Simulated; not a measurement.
Habitual settings against a tight run: LiCuP₂O₆ (P1, 10 atoms in the cell)

Self-consistent single point.

```
LiCu(PO3)2
1.0
    2.53675    -4.70076     0.00000
    2.53675     4.70076     0.00000
    0.00000     0.00000     5.64799
Li Cu P O
1 1 2 6
Direct
  0.99940   0.99837   0.99597
  0.50048   0.50591   0.00320
  0.50148   0.00609   0.67006
  0.99638   0.50064   0.33128
  0.11216   0.33420   0.19528
  0.88313   0.64938   0.19375
  0.33834   0.11685   0.80758
  0.65728   0.88840   0.80171
  0.26675   0.72927   0.50103
  0.74459   0.27089   0.50014
```

Computed with r2SCAN, default PAW files made with PBE (plane waves).

Base settings: basis.ecutwfc = 36.7 Ry; kpoints.mp_grid.grid = 4 4 4; hamiltonian.xc = r2scan; hamiltonian.pseudopotentials = {kind: paw} (the program's default PAW files); scf.occupations.method = fixed.

Tight run (finer mesh or higher cutoff; not a proven limit): basis.ecutwfc: 36.7 Ry → 51.4 Ry; kpoints.mp_grid.grid: 4 4 4 → 6 6 6; scf.convergence.dr2_threshold: default (1e-07 eV) → 1e-09 eV. It gave top of the valence band (on the code's own zero) 5.23 eV; gap on the k-point mesh 1.89 eV; pressure -2.91 GPa; largest force (vector length) 3.566 eV/Å.

Quick runs, as changes from the base:
- A: the base itself
- B: basis.ecutwfc: 36.7 Ry → 22 Ry; kpoints.mp_grid.grid: 4 4 4 → 6 6 6; scf.occupations.method: fixed → gaussian; scf.occupations.width: default → 0.0147 Ry
- C: basis.ecutwfc: 36.7 Ry → 25.7 Ry; scf.occupations.method: fixed → gaussian; scf.occupations.width: default → 0.02 Ry
- D: basis.ecutwfc: 36.7 Ry → 18.4 Ry

Dashes: time of C, D, under 30 s.

Gaps are read on each run's own mesh, which may miss the band edges.

The count of work is k-points × plane waves × bands × iterations; it is no time. Core times come from one kind of shared machine and are given to one figure; runs under 30 s give none.

Pressures in the table are the program's without its Pulay estimate, at a fixed set of plane waves; the tight run's value above holds the estimate.

The starting cell comes from a database of computed structures (which also holds hypothetical and non-ambient phases and stackings), without a prior relaxation at this level. Its atoms were displaced at random from the sites of space group no. 21. In the base run, forces exceed 1 eV/Å. The cutoff lies below the one recommended for these files.

```csv
run,energy less tight (meV/atom),pressure less tight (GPa),largest miss in a force vector (eV/Å),gap on the mesh less tight (eV),count of work / tight,core time / tight (rough)
A,3.1,-0.04,0.003,-0.003,0.15,0.2
B,281.7,-21.46,0.128,0.020,0.19,0.4
C,51.4,-4.95,0.011,-0.010,0.087,–
D,1312.1,-75.61,0.862,0.235,0.047,–
```

Among the runs at the tight run's level, the energy misses run from 3.1 to 1312.1 meV/atom.

Left out of this page: 1 run of the series outside the window shown, repeating another row's setting, or not comparable.

Keys are those of the program.
